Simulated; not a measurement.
# (NaBr)1(CaSe)3 [001] superlattice, started as rocksalt type: from the cell to its phonons, part 2 of 2

Wanted: phonon frequencies of (NaBr)1(CaSe)3 [001] superlattice, started as rocksalt type and what follows from them.

DFT PBE, scalar-relativistic, plane waves, PAW.

So far. Step 3 (Relaxing to small forces for the phonons): The largest force component left is 0.48 meV/Å and the pressure is -0.001 GPa, within the tolerances set. The cell now holds 26.62 Å³/atom. The relaxed cell has a = 4.209, c = 12.021 Å (conventional setting).

The structure was built from a prototype and need not be the compound's stable phase.

## 4. Zone-centre response

The zone centre is the only wavevector solved here; it holds the modes that light can see, as far as symmetry allows. The response to a homogeneous field gives the Born charges and the dielectric tensor, and its change with displacement the Raman tensors.

File input.yaml:

```yaml
crystal:
  lattice:
    - [2.9759234317, 2.9759234317, 0.0]
    - [-2.9759234317, 2.9759234317, 0.0]
    - [0.0, 0.0, 12.021267538]
  atoms:
    - { symbol: Br, position: [0.5, 0.5, 0.0] }
    - { symbol: Ca, position: [0.5, 0.5, 0.2554704798] }
    - { symbol: Ca, position: [0.0, 0.0, 0.5] }
    - { symbol: Ca, position: [0.5, 0.5, 0.7445295202] }
    - { symbol: Na, position: [0.0, 0.0, 0.0] }
    - { symbol: Se, position: [0.0, 0.0, 0.2508381876] }
    - { symbol: Se, position: [0.5, 0.5, 0.5] }
    - { symbol: Se, position: [0.0, 0.0, 0.7491618124] }
kpoints:
  mp_grid: { grid: [8, 8, 2] }
hamiltonian:
  xc: pbe
scf:
  occupations: { method: fixed }
output:
  eigenvalues: true
phonons:
  method: dfpt
  dielectric: true
  rigid_motions: translations
  raman: true
```

The run is started by

```sh
> dft run input.yaml --threads 8 --pin off --max-ram 14336MiB --backend cpu --events-out ev --progress --plain --runs-dir out
```

Numbers of over 12 decimals in the logs are rounded to 6 here.

The log of the run:

```text
[...]
Crystal: 8 atoms, lattice volume = 212.924 Å³
Basis set: ecut = 420 eV, 4133 PW (Γ), exchange–correlation on 60×60×162 points (8 copies of the dense FFT grid, shifted against one another)
Bands: 57, of which v1, the nominal top of the filled ones, is band 47 counted from 1 (46 counted from 0)
Symmetry: 16 space group operations
k-points: 42 of 128 (irreducible under 2 space group operations, time reversal used)
[...]
SCF iter   1: F=—  HF=-26142.571686 eV  |F-HF|=—  |Δ(HF+E_count)|=         —  Δρ=7.45e-4  dr2=3.29e-3  ethr=1.77e-3  ⟨swp⟩=6.0  Hψ=8764  notcnv=0  defer=309
[...]
SCF iter  10: F=-26142.571024 eV  HF=-26142.571024 eV  |F-HF|=2.18e-11  |Δ(HF+E_count)|=  3.64e-11  Δρ=5.43e-8  dr2=7.13e-12  ethr=1.00e-12  ⟨swp⟩=21.1  Hψ=18207  notcnv=0
SCF 1 converged in 10 iterations: F = -26142.571024 eV  dr2 = 7.13e-12
[...]
DFPT response loops at Γ: preconditioner auto → Resta (q_TF=auto, 2.381 Å⁻¹)  ε∞=5.1 (no band partly filled); β = 1.00, the filter's whole step (`scf.mixing.beta` (0.50) is not read by the response loops at its default; to damp them type it under 1.00, their step now; it binds the ground state too); Broyden in place of MSR1
── the response to a field inside a basis, on 10×10×4 k-points: an SCF that follows is theirs, and a resumed run solves both again ──
Bands: 48, of which v1, the nominal top of the filled ones, is band 47 counted from 1 (46 counted from 0)
k-points: 30
[...]
Eigensolver: Dense (30 Hₖ)
SCF iter   1: F=—  HF=-26142.283367 eV  |F-HF|=—  |Δ(HF+E_count)|=         —  Δρ=2.94e-4  dr2=8.87e-5  ethr=1.00e-1
[...]
SCF iter   8: F=-26142.283474 eV  HF=-26142.283474 eV  |F-HF|=3.64e-12  |Δ(HF+E_count)|=  3.64e-11  Δρ=1.01e-7  dr2=2.80e-11  ethr=1.00e-12
SCF 1 converged in 8 iterations: F = -26142.283474 eV  dr2 = 2.80e-11
[...]
WARN: field response: ε∞ stands inside a basis, on 10×10×4 points; the force constants stand on the 8×8×2 k-mesh, whose period is 11.68 times the interband length at k = (0.0000, 0.0000, 0.0000), direct gap 2.318 eV, under 14: take them and everything formed from them as unconverged, and compare with a denser kpoints.mp_grid
SCF converged after 10 iterations
Free energy (F): -26142.571024 eV
[...]
Internal energy: -26142.571024 eV  (E = F + TS)
E sigma→0 (E₀):  -26142.571024 eV
Fermi energy:    5.793078 eV
[...]
--- Band table (eV; the first three rows and the last of 42) ---
  k-point 0: bands = [... 43 lower, 5.4666, 5.5696, 5.7931, 5.7931, 8.1112, 8.6478, 8.7801, 9.2415, ... 6 higher]
  k-point 1: bands = [... 43 lower, 5.5170, 5.5170, 5.7459, 5.7459, 8.1298, 8.5915, 9.2936, 9.5349, ... 6 higher]
  k-point 2: bands = [... 43 lower, 5.2913, 5.3650, 5.5019, 5.6399, 8.4864, 8.9672, 9.1411, 9.5222, ... 6 higher]
  k-point 41: bands = [... 43 lower, 4.6437, 4.6437, 4.7636, 4.9982, 8.5902, 8.5902, 9.5199, 9.5199, ... 6 higher]
--- Phonons (Γ-DFPT): 12 representative perturbations + reference, on 42 of 128 k-points (Σ response iterations 42) ---
  k mesh reduced under 2 symmetry operations, with k and −k counted as one. Each operation leaves every solved perturbation unchanged. A smaller set is not considered because the run solves the response to a homogeneous field
  ASR residual: 2.244e-3 → 0.000e0 eV/Å²; symmetrization residual: 1.420e-5 eV/Å²
  ASR residual per site (eV/Å²): 6.64e-5 2.96e-5 2.01e-5 2.96e-5 2.24e-3 4.20e-4 5.70e-5 4.20e-4
  Γ frequencies (cm⁻¹): 0.00 0.00 0.00 52.58 52.58 56.24 56.24 77.27 77.27 103.56 111.35 116.14 145.88 146.04 146.04 167.80 167.80 168.80 168.80 174.79 175.84 175.84 196.08 196.61
  ε∞ (high-frequency dielectric tensor):
        4.976620     0.000000     0.000000
        0.000000     4.976620     0.000000
        0.000000     0.000000     4.564976
  ε⁰ (static dielectric tensor: ions relaxed, cell fixed):
       11.191310     0.000000    -0.000000
        0.000000    11.191310    -0.000000
       -0.000000    -0.000000    11.056218
  ε⁰ − ε∞ (ionic part):
        6.214689     0.000000    -0.000000
        0.000000     6.214689    -0.000000
       -0.000000    -0.000000     6.491242
  softest optical mode at Γ: 52.58 cm⁻¹; the repairs (sum rule, projections) moved no ω² at Γ by more than (5.53 cm⁻¹)²
  Born effective charges Z* (e; rows j = field, columns β = displacement):
    site 0:
        -1.08437    0.00000    0.00000
        -0.00000   -1.08437    0.00000
         0.00000    0.00000   -2.06748
    site 1:
         2.46916   -0.00000   -0.00000
         0.00000    2.46916   -0.00000
         0.00000   -0.00000    2.18774
    site 2:
         2.36004   -0.00000    0.00000
         0.00000    2.36004    0.00000
         0.00000    0.00000    1.89731
    site 3:
         2.46916   -0.00000    0.00000
         0.00000    2.46916   -0.00000
        -0.00000    0.00000    2.18774
    site 4:
         1.07480   -0.00000    0.00000
         0.00000    1.07480    0.00000
         0.00000    0.00000    1.44777
    site 5:
        -2.48367   -0.00000    0.00000
         0.00000   -2.48367    0.00000
         0.00000   -0.00000   -1.85479
    site 6:
        -2.32144   -0.00000    0.00000
        -0.00000   -2.32144    0.00000
         0.00000    0.00000   -1.94349
    site 7:
        -2.48367   -0.00000    0.00000
         0.00000   -2.48367    0.00000
         0.00000    0.00000   -1.85479
  Z* charge neutrality: 4.222e-2 e pre-enforcement
  solved inside a basis spanned on kpoints, on 10×10×4 k-points transformed towards the longest dipole: ε∞ is read to err by 2.5e-2, Z* by 2.5e-2 e (field_mesh: kpoints solves on kpoints); Z* is corrected for what the basis lacks
  Raman tensors (in the event stream and the table raman_tensors.tsv): an entry may err by 6.2e-1 Å², one of the second-order susceptibility by 1.3e-18 pm/V (basis, points and sum rule); their sum over the sites missed zero by 2.776e-17 Å² ahead of its enforcement
  optical modes at Γ without the LO–TO term, one row a degenerate level:
      ω (cm⁻¹)  modes    IR ((D/Å)²/amu)  static Raman (Å⁴/amu)  depolarisation
         52.58      2             0.0041                 0.0000               —
         56.24      2             0.0000                 0.0813           0.750
         77.27      2             0.0019                 0.0000               —
        103.56      1             1.1789                 0.0000               —
        111.35      1             0.0000                 6.1433           0.000
        116.14      1             0.3703                 0.0000               —
        145.88      1             8.5222                 0.0000               —
        146.04      2             4.3889                 0.0000               —
        167.80      2            25.8635                 0.0000               —
        168.80      2             0.0000                 0.4544           0.750
        174.79      1             1.1234                 0.0000               —
        175.84      2             3.5471                 0.0000               —
        196.08      1             0.0000                18.2501           0.015
        196.61      1             2.8389                 0.0000               —
  optical modes at Γ + LO–TO along q̂ = [1.0000, 0.0000, 0.0000]:
      ω (cm⁻¹)  modes    IR ((D/Å)²/amu)  static Raman (Å⁴/amu)  depolarisation
         52.58      1             0.0021                 0.0000               —
         52.59      1             0.0004                 0.0000               —
         56.24      2             0.0000                 0.0813           0.750
         77.27      1             0.0009                 0.0000               —
         77.27      1             0.0001                 0.0000               —
        103.56      1             1.1789                 0.0000               —
        111.35      1             0.0000                 6.1433           0.000
        116.14      1             0.3703                 0.0000               —
        145.88      1             8.5222                 0.0000               —
        146.04      1             2.1945                 0.0000               —
        148.67      1             0.0612                 0.0000               —
        167.80      1            12.9317                 0.0000               —
        168.80      2             0.0000                 0.4544           0.750
        174.79      1             1.1234                 0.0000               —
        174.85      1             0.0146                 0.0000               —
        175.84      1             1.7736                 0.0000               —
        196.08      1             0.0000                18.2501           0.015
        196.61      1             2.8389                 0.0000               —
        248.50      1            16.8264                 0.0000               —
  optical modes at Γ + LO–TO along q̂ = [0.0000, 1.0000, 0.0000]:
      ω (cm⁻¹)  modes    IR ((D/Å)²/amu)  static Raman (Å⁴/amu)  depolarisation
         52.58      1             0.0021                 0.0000               —
         52.59      1             0.0004                 0.0000               —
         56.24      2             0.0000                 0.0813           0.750
         77.27      1             0.0009                 0.0000               —
         77.27      1             0.0001                 0.0000               —
        103.56      1             1.1789                 0.0000               —
        111.35      1             0.0000                 6.1433           0.000
        116.14      1             0.3703                 0.0000               —
        145.88      1             8.5222                 0.0000               —
        146.04      1             2.1945                 0.0000               —
        148.67      1             0.0612                 0.0000               —
        167.80      1            12.9317                 0.0000               —
        168.80      2             0.0000                 0.4544           0.750
        174.79      1             1.1234                 0.0000               —
        174.85      1             0.0146                 0.0000               —
        175.84      1             1.7736                 0.0000               —
        196.08      1             0.0000                18.2501           0.015
        196.61      1             2.8389                 0.0000               —
        248.50      1            16.8264                 0.0000               —
  optical modes at Γ + LO–TO along q̂ = [0.0000, 0.0000, 1.0000]:
      ω (cm⁻¹)  modes    IR ((D/Å)²/amu)  static Raman (Å⁴/amu)  depolarisation
         52.58      2             0.0041                 0.0000               —
         56.24      2             0.0000                 0.0813           0.750
         77.27      2             0.0019                 0.0000               —
        106.93      1             0.0820                 0.0000               —
        111.35      1             0.0000                 6.1433           0.000
        117.29      1             0.0382                 0.0000               —
        146.04      2             4.3889                 0.0000               —
        167.80      2            25.8635                 0.0000               —
        168.75      1             0.4532                 0.0000               —
        168.80      2             0.0000                 0.4544           0.750
        175.84      2             3.5471                 0.0000               —
        184.38      1             0.7384                 0.0000               —
        196.08      1             0.0000                18.2501           0.015
        240.49      1            12.7219                 0.0000               —
```

Run time: 6.5 min. Hardware: 8 threads of Arm Neoverse V2, shared host; peak memory 3.1 GiB; 48 min of CPU time.

Numbers from this step:

```yaml
sum_rule_residual_before_enforcement: 0.002244 eV/Å²
miss_of_the_charge_sum_rule: 0.04222 e
estimated_error_of_the_dielectric_tensor: 0.02493
estimated_error_of_the_born_charges: 0.02548 e
point_group: 4/mmm
highest_optical_mode_at_the_zone_centre_no_lo_to_term: 196.6 cm⁻¹
lowest_optical_zone_centre_mode: 52.58 cm⁻¹
mean_high_frequency_dielectric_constant: 4.839
largest_born_charge_third_of_the_trace: 2.375 e
mean_static_dielectric_constant: 11.15
top_of_the_zone_centre_spectrum_with_the_field: 248.5 cm⁻¹
```

Without the LO-TO term. Patterns of degenerate modes are one choice out of their space. The modes at Γ (shares of kinetic energy by element, %):

```tsv
mode	frequency (cm⁻¹)	symmetry	Br %	Ca %	Na %	Se %
1	0.0	acoustic	17	26	5	51
2	0.0	acoustic	17	26	5	51
3	0.0	acoustic	17	26	5	52
4	52.6	Eu	59	9	15	18
5	52.6	Eu	59	9	15	18
6	56.2	Eg	0	33	0	67
7	56.2	Eg	0	33	0	67
8	77.3	Eu	3	29	1	67
9	77.3	Eu	3	29	1	67
10	103.6	A2u	77	12	0	11
11	111.3	A1g	0	17	0	83
12	116.1	A2u	0	19	16	65
13	145.9	A2u	1	12	67	21
14	146.0	Eu	21	0	79	0
15	146.0	Eu	21	0	79	0
16	167.8	Eu	0	66	0	33
17	167.8	Eu	0	66	0	33
18	168.8	Eg	0	67	0	33
19	168.8	Eg	0	67	0	33
20	174.8	A2u	1	67	4	28
21	175.8	Eu	0	70	0	30
22	175.8	Eu	0	70	0	30
23	196.1	A1g	0	83	0	17
24	196.6	A2u	3	63	9	25
```

Displacements in mode 4 (52.6 cm⁻¹), the largest set to 1:
```
Br1  1.00  0.00  0.00
Ca2 -0.19  0.00  0.00
Ca3 -0.47  0.00  0.00
Ca4 -0.19  0.00  0.00
Na5  0.94  0.00  0.00
Se6 -0.18  0.00  0.00
Se7 -0.49  0.00  0.00
Se8 -0.18  0.00  0.00
```

Displacements in mode 11 (111.3 cm⁻¹), the largest set to 1:
```
Br1  0.00  0.00  0.00
Ca2  0.00  0.00 -0.64
Ca3  0.00  0.00  0.00
Ca4  0.00  0.00  0.64
Na5  0.00  0.00  0.00
Se6  0.00  0.00 -1.00
Se7  0.00  0.00  0.00
Se8  0.00  0.00  1.00
```

Optical modes at the zone centre, without and with the macroscopic field of the longitudinal modes; each column is sorted by frequency, so a row need not hold one and the same mode. Modes with and without the field, by row:

```tsv
rank among optical modes	no field (cm⁻¹)	q along (1, 0, 0) (cm⁻¹)	q along (0, 0, 1) (cm⁻¹)
1	52.6	52.6	52.6
2	52.6	52.6	52.6
3	56.2	56.2	56.2
4	56.2	56.2	56.2
5	77.3	77.3	77.3
6	77.3	77.3	77.3
7	103.6	103.6	106.9
8	111.3	111.3	111.3
9	116.1	116.1	117.3
10	145.9	145.9	146
11	146	146	146
12	146	148.7	167.8
13	167.8	167.8	167.8
14	167.8	168.8	168.8
15	168.8	168.8	168.8
16	168.8	174.8	168.8
17	174.8	174.8	175.8
18	175.8	175.8	175.8
19	175.8	196.1	184.4
20	196.1	196.6	196.1
21	196.6	248.5	240.5
```

Born charge (rows field, columns displacement) (e), principal values of the symmetric part by kind of site:

```tsv
atom	atoms with these values	low	middle	high	mean
Br1	1	-2.07	-1.08	-1.08	-1.41
Ca2	2	2.19	2.47	2.47	2.38
Ca3	1	1.90	2.36	2.36	2.21
Na5	1	1.07	1.07	1.45	1.20
Se6	2	-2.48	-2.48	-1.85	-2.27
Se7	1	-2.32	-2.32	-1.94	-2.20
```

In full for Ca2:

```
2.47 0.00 0.00
0.00 2.47 0.00
0.00 0.00 2.19
```

High-frequency dielectric tensor:

```
4.98 0.00 0.00
0.00 4.98 0.00
0.00 0.00 4.57
```

Static dielectric tensor (ions relaxed, fixed cell):

```
11.19  0.00  0.00
 0.00 11.19  0.00
 0.00  0.00 11.06
```

Transverse modes. Infrared lines, with heights relative to the strongest:

```tsv
position (cm⁻¹)	lines merged	relative intensity
53	1	0.0
56	1	0.0
77	1	0.0
104	1	4.6
111	1	0.0
116	1	1.4
146	2	50
168	1	100
169	1	0.0
175	1	4.3
176	1	14
196	1	0.0
197	1	11
```

Activity x (w_L - w)^4 (n + 1)/w, 532 nm, 300 K; the tensors are static ones, while 532 nm light lies above the computed direct gap, where resonance would change the heights; modes without the macroscopic field alone. Lines of the Raman spectrum (strongest = 100):

```tsv
position (cm⁻¹)	lines merged	relative intensity
53	1	0.0
56	1	4.1
77	1	0.0
104	1	0.0
111	1	89
116	1	0.0
146	2	0.0
168	1	0.0
169	1	3.2
175	1	0.0
176	1	0.0
196	1	100
197	1	0.0
```

Before it was imposed, the acoustic sum rule was missed by 0.0022 eV/Å² and the charge sum rule by 0.042 e. The charge miss is large and points to the mesh or the basis. The lowest optical mode is real, 52.6 cm⁻¹.

The log warns of the k mesh: “the force constants stand on the 8×8×2 k-mesh, whose period is 11.68 times the interband length at k = (0.0000, 0.0000, 0.0000), direct gap 2.318 eV, under 14: take them and everything formed from them as unconverged”.

## 5. Another isotope, element Br, natural mass 79.904 amu

An isotope changes the mass and not the force constants, so no new electronic calculation is needed; the shifts show which modes move this element.

The same force constants with the mass of Br changed from 79.904 to 80.916 u (phonopy, no LO-TO term). Both lists are sorted by frequency; levels can cross, so a row need not hold one and the same mode. Modes under 3 cm⁻¹ are left out. Isotope shifts, by row:

```tsv
q	rank	natural mass (cm⁻¹)	changed mass (cm⁻¹)
0 0 0	4	52.58	52.38
0 0 0	5	52.58	52.38
0 0 0	6	56.24	56.24
0 0 0	7	56.24	56.24
0 0 0	8	77.27	77.25
0 0 0	9	77.27	77.25
0 0 0	10	103.6	103.1
0 0 0	11	111.3	111.3
0 0 0	12	116.1	116.1
0 0 0	13	145.9	145.8
0 0 0	14	146	145.8
0 0 0	15	146	145.9
0 0 0	16	167.8	167.8
0 0 0	17	167.8	167.8
0 0 0	18	168.8	168.8
0 0 0	19	168.8	168.8
0 0 0	20	174.8	174.8
0 0 0	21	175.8	175.8
0 0 0	22	175.8	175.8
0 0 0	23	196.1	196.1
0 0 0	24	196.6	196.6
```

A mode of this element alone would shift by -0.63 %. The highest zone-centre frequency without the field goes from 196.6 to 196.6 cm⁻¹ (-0.0 %). The product of the frequency ratios over all optical modes at Γ is 0.984; the product rule, (m/m′)^(3k/2) (M′/M)^(3/2) with k = 1 such atoms and M the mass of the cell, gives 0.985.

## 6. Another isotope, element Ca, natural mass 40.078 amu

The same for Ca, from 40.08 to 47.95 u.

A mode of this element alone would shift by -8.58 %. The highest zone-centre frequency without the field goes from 196.6 to 186.8 cm⁻¹ (-5.0 %). The product of the frequency ratios over all optical modes at Γ is 0.481; the product rule, (m/m′)^(3k/2) (M′/M)^(3/2) with k = 3 such atoms and M the mass of the cell, gives 0.481.

## 7. Isotope substitution, element Se, natural mass 78.971 amu

The same for Se, from 78.97 to 81.92 u.

A mode of this element alone would shift by -1.81 %. The highest zone-centre frequency without the field goes from 196.6 to 195.7 cm⁻¹ (-0.4 %). The product of the frequency ratios over all optical modes at Γ is 0.873; the product rule, (m/m′)^(3k/2) (M′/M)^(3/2) with k = 3 such atoms and M the mass of the cell, gives 0.873.

## 8. Results

| Property | Result |
| --- | --- |
| space group after relaxation (within 0.01 Å) | P4/mmm |
| volume per atom | 26.6 Å³ |
| gap on the k-mesh | 2.32 eV |
| highest optical mode at the zone centre (no LO-TO term) | 197 cm⁻¹ |
| top of the zone-centre spectrum with the field | 248 cm⁻¹ |
| lowest optical zone-centre mode | 52.6 cm⁻¹ |
| mean high-frequency dielectric constant | 4.84 |
| mean static dielectric constant | 11.1 |
| largest Born charge (third of the trace) | 2.38 e |
| imaginary modes at Γ (the only wavevector solved) | none |

The structure is stable against zone-centre distortions, since no mode there is imaginary; other wavevectors were not solved, so zone-boundary instabilities are untested. Without the field, the optical modes at Γ span 53 to 197 cm⁻¹. No dispersion was computed. With the macroscopic field of the longitudinal modes the top of the zone-centre spectrum lies at 248 cm⁻¹, against 197 cm⁻¹ without it. Lattice motion raises the mean dielectric constant from 4.839 to 11.15. The strongest infrared line is at 168 cm⁻¹. Averaged over orientations, the strongest Raman line at 532 nm and 300 K is at 196 cm⁻¹. The tensors are the static, non-resonant ones, while 532 nm light (2.33 eV) lies above the computed gap. With the field response the log warns that the k mesh is coarse for the force constants too, so the frequencies may not be converged. The starting cell was built on a prototype and not taken from a measurement, so the phase need not exist. These are harmonic frequencies at zero temperature: anharmonic shifts, linewidths and thermal expansion are left out.

[Logs are printed without paths, hosts, clocks, repeated set-up lines and the standing remarks that a program may print on its own settings, such as how far it seeks lower states.]

[Hosts, paths, dates, database ids (printed as entryN), source tags and the programs' standing remarks are cut or masked in the printed files.]
